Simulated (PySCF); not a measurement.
Gas-phase reaction: 2 N2 + 3 SiH4 + Si ⇌ 4 HSiNH2

Energies from PySCF, thermal terms from the rigid-rotor harmonic-oscillator model, ideal gas at 1 bar. † marks an energy on the PBE0/def2-TZVP geometry and frequencies; other levels use their own. MP2 and CCSD(T) freeze the core. 6-31G* has spherical d functions here. Open shells (unrestricted): Si (multiplicity 3, electronic degeneracy 9); the rest are closed-shell singlets. Spin-orbit splitting is ignored; it lowers the true energy and changes the entropy of Si. B3LYP is the form with VWN-RPA correlation. HSiNH2: computed as isolated molecules; such fragments, hydroxides, amides, oligomers or adducts are transient or little studied in the gas. MP2 isn't extrapolated to the basis-set limit; its ΔH°(298 K) is 50.9 kJ in def2-SVP and -55.6 kJ in def2-TZVPP. CCSD(T) isn't extrapolated to the basis-set limit; its ΔH°(298 K) is 38.4 kJ in def2-SVP and -60.2 kJ in def2-TZVPP. The harmonic model lacks anharmonicity and excited electronic states, which grow with temperature; levels with a mode under 35 cm⁻¹ are left out. Internal rotation in HSiNH2 is treated as a harmonic vibration of one conformer, which makes the entropy rough.

```
level              ΔE electronic, kJ  ΔH°(298 K), kJ  ΔS°(298 K), J/K  ΔG°(1400 K), kJ
-----------------  -----------------  --------------  ---------------  ---------------
B3LYP/6-31G*                    -113             -49             -184              213
BLYP/def2-TZVP†                 -156             -89             -184              173
CCSD(T)/def2-SVP†                -29              38             -184              301
M06-2X/def2-TZVP†               -210            -143             -184              120
MP2/def2-TZVPP†                 -123             -56             -184              207
PBE0/def2-QZVP†                 -218            -151             -184              111
PBE0/def2-SVP†                  -181            -114             -184              148
r2SCAN/def2-TZVP†               -170            -103             -184              159
```
ΔH° is lowest at PBE0/def2-QZVP† and highest at CCSD(T)/def2-SVP†. No reference value is set beside these.
